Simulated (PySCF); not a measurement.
Isopropanol, SMILES CC(C)O, singlet, PBE0/def2-SVP optimised geometry. Atoms within 1.6 Å of the plane z = 0.0 Å (x, y, z in Å): C1 (-1.40, 0.21, 0.00), C2 (0.12, 0.21, 0.00), C3 (0.70, -1.19, 0.00), O4 (0.63, 0.86, -1.14), H5 (-1.80, -0.30, 0.89), H6 (-1.78, -0.30, -0.90), H7 (-1.79, 1.24, 0.00), H8 (0.47, 0.73, 0.92), H9 (0.37, -1.74, -0.89), H10 (1.80, -1.15, -0.02), H11 (0.39, -1.75, 0.90), H12 (0.27, 1.75, -1.16).

Computed with PBE0/def2-TZVP (PySCF). Cells within 0.4 Å of a nucleus heavier than hydrogen are left out (blank, or x).

Map of the log10 of the electron density (e/bohr³), floored at −4 on the plane z = 0.0 Å:

```
|00000000000000000000000000000|
|00000000000000000000000000000|
|00000000000000000000000000000|
|00000000000000000000000000000|
|00000011111000111000000000000|
|00001122322211222210000000000|
|00012334443322333322100000000|
|00023455555433444433210000000|
|00124567776544555543321000000|
|00134578987655666654321000000|
|00234679998767777665432000000|
|00235678998888888765432100000|
|002346789x9999xx9865432100000|
|00234678xxx999xx9875432110000|
|00234678xxx999xx9876543210000|
|00234678999888999877655421000|
|00134567887778899988776432000|
|0012345677666789xx99987542100|
|0002344555556789xx99997542100|
|0001233444445789xx99987542100|
|00001122333456789988776432100|
|00000011122356778777655421000|
|00000000012345666665543320000|
|00000000001234555554332110000|
|00000000000123344433221000000|
|00000000000012222221100000000|
|00000000000000111110000000000|
|00000000000000000000000000000|
|00000000000000000000000000000|
```
Scale: ten equal steps from -4.00 (start of '0') to -0.423 (end of '9'), in the order '0123456789'; x runs from -4.00 to 4.00, y from -4.00 (bottom) to 4.00 (top).
